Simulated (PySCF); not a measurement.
Gas-phase reaction: 4 BF2OH + B = 3 BF2 + 2 BOF + 2 H2O

Energies from PySCF (xtb for GFN2), thermal terms from the rigid-rotor harmonic-oscillator model, ideal gas at 1 bar. † marks an energy on the PBE0/def2-TZVP geometry and frequencies; other levels use their own. Open shells (unrestricted): B (multiplicity 2), BF2 (multiplicity 2); the rest are closed-shell singlets. GFN2 has no spin-polarisation term. Spin-orbit splitting is ignored; it lowers the true energy and changes the entropy of B. BF2OH: computed as isolated molecules; such fragments, hydroxides, amides, oligomers or adducts are transient or little studied in the gas.

ωB97M-V/def2-TZVP† gives ΔH°(298 K) = 690 kJ.

Problem. What do GFN2-xTB, PBE/def2-SVP, HF/def2-TZVP† give?

Solution. GFN2-xTB: 387 kJ; PBE/def2-SVP: 650 kJ; HF/def2-TZVP†: 653 kJ. For scale, ΔH°(298 K) is 690 kJ at this level, 689 kJ at ωB97X-V/def2-TZVP†, and runs from 387 to 709 kJ over the 20 levels computed.
